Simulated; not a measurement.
A run for the program: R-CCSD(T)/aug-cc-pV(D+d)Z on C3H6 (SMILES C=CC) with ghost functions. Files ending in .json are basis or fitting sets from the Basis Set Exchange.

Input for the program:
```yaml
crystal:
  periodic: [false, false, false]
  atoms:
    - {symbol: C, position_ang: [0.96929192, -0.88156539, 3.54935707]}
    - {symbol: C, position_ang: [0.39262561, 0.31309313, 3.59041981]}
    - {symbol: C, position_ang: [-1.07473970, 0.55661265, 3.73879729]}
    - {symbol: H, position_ang: [0.38813601, -1.79410885, 3.62443351]}
    - {symbol: H, position_ang: [2.04022748, -0.99200952, 3.43787157]}
    - {symbol: H, position_ang: [1.01625822, 1.19897366, 3.50612420]}
    - {symbol: H, position_ang: [-1.46028531, 1.12704264, 2.88926524]}
    - {symbol: H, position_ang: [-1.63037184, -0.37981564, 3.80551900]}
    - {symbol: H, position_ang: [-1.28488388, 1.14554416, 4.63614579]}
basis:
  gaussian:
    orbitals: aug-cc-pV_D+d_Z.json
    ghost_atoms:
      - {symbol: P, position_ang: [0.07020666, 0.08265394, 0.12188907]}
      - {symbol: H, position_ang: [-0.71456912, -0.96664229, 0.66022884]}
      - {symbol: H, position_ang: [-0.17766690, -0.29773530, -1.22451767]}
      - {symbol: H, position_ang: [1.27750538, -0.65327445, 0.20408377]}
magnetization: {spin_polarized: false}
correlation: {method: ccsd_t, electrons: outside_noble_gas}
scf: {lower_state_search: off}
```

Give the final energy of this run.

-117.5779 hartree (reference determinant -117.0870, T1 diagnostic 0.010).

How many basis functions does it have, and what does it roughly cost on one machine?

182 functions; roughly 70 core-seconds.
